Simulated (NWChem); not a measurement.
F[SiH2]CC (C₂H₇FSi), optimised at PBE-D3(BJ)/def2-SVP with NWChem:

- highest occupied level (eV): -7.18
- orbital gap (eV): 7.16
- dipole (D): 1.73
- highest harmonic frequency (cm⁻¹): 3062
- zero-point energy (kcal/mol): 51.9

All stand in one matching conformer (torsions within 35°), which need not be the lowest.

Question: One F atom is replaced by H, giving CC[SiH3] (C2H8Si), optimised at the same level. How do these values move?

Answer: 
| quantity | new value | change |
|---|---|---|
| highest occupied level (eV) | -7.18 | 0.00 |
| orbital gap (eV) | 7.52 | +0.36 |
| dipole (D) | 0.88 | -0.85 |
| highest harmonic frequency (cm⁻¹) | 3054 | -8 |
| zero-point energy (kcal/mol) | 54.7 | +2.8 |
